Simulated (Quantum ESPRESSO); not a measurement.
Field gradients of Cs2NaTlCl6 from PBE PAW (JTH datasets; density from pw.x of a modified build of Quantum ESPRESSO, gradients reconstructed from it by a script), 30 Ha, k-mesh 4×4×4 through Γ:

```yaml
crystal:
  lattice:
    - [0.00000, 5.44017, 5.44017]
    - [5.44017, 0.00000, 5.44017]
    - [5.44017, 5.44017, 0.00000]
  atoms:
    - { symbol: Cs, position: [0.75000, 0.75000, 0.75000] }
    - { symbol: Cs, position: [0.25000, 0.25000, 0.25000] }
    - { symbol: Na, position: [0.50000, 0.50000, 0.50000] }
    - { symbol: Tl, position: [0.00000, 0.00000, 0.00000] }
    - { symbol: Cl, position: [0.75829, 0.24171, 0.24171] }
    - { symbol: Cl, position: [0.24171, 0.75829, 0.75829] }
    - { symbol: Cl, position: [0.24171, 0.75829, 0.24171] }
    - { symbol: Cl, position: [0.75829, 0.24171, 0.75829] }
    - { symbol: Cl, position: [0.24171, 0.24171, 0.75829] }
    - { symbol: Cl, position: [0.75829, 0.75829, 0.24171] }
```
Geometry: a computed entry of the Materials Project; it was not checked against measured cells. It is Cs2NaTlCl6 in Fm-3m; whether this form has been observed was not checked. Stability against distortions was not tested.

Vzz is the sum of three terms, each taken along its main axis: the smooth valence density, the ions (nucleus and frozen core) with the augmentation charges of all other spheres, and the all-electron minus smooth density in the atom's own sphere. The split hangs on the datasets.  Cores are frozen. Against all-electron runs on small test molecules, this scheme's |Vzz| missed by −3 to −9 % on Cl.

```
site                          smooth valence density  ions and other spheres  own sphere  Vzz (a.u.)
----------------------------  ----------------------  ----------------------  ----------  ----------
Cl (atoms 5, 6, 7, 8, 9, 10)                  -0.034                   0.146           …           …
```

### Question
Fill in the missing entries.

### Answer

- Cl (atoms 5, 6, 7, 8, 9, 10), own sphere: 1.375
- Cl (atoms 5, 6, 7, 8, 9, 10), Vzz (a.u.): 1.487
